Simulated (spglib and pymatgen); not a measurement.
Ho4InRh: one structure

Space group F-43m (No. 216); a = b = c = 13.6025 Å, α = β = γ = 90.00°

```csv
atom,site,symmetry,x,y,z
Ho,24f,2.mm,0.0000,0.0000,0.1879
Ho,16e,.3m,0.4004,0.4004,0.4004
Ho,24g,2.mm,0.2500,0.2500,0.5606
In,16e,.3m,0.1673,0.1673,0.1673
Rh,16e,.3m,0.6077,0.6077,0.6077
```

**Question.** Which reflections appear in the electron diffraction pattern down [210]?

**Answer.** one of each Friedel pair, out to 0.44 1/Å (kinematic intensities, thin crystal, no double diffraction; above 0.5 % of the strongest):

```tsv
hkl	g (1/Å)	d (Å)	I (%)
002	0.147	6.801	0.6
004	0.294	3.401	0.7
2 -4 0	0.329	3.042	1.6
2 -4 2	0.360	2.777	100
2 -4 -2	0.360	2.777	100
2 -4 4	0.441	2.267	3.8
2 -4 -4	0.441	2.267	3.8
006	0.441	2.267	4.5
```

Coordinates from mp-570015 of the Materials Project (computed, not measured). Analysis: spglib and pymatgen, 0.01 Å.
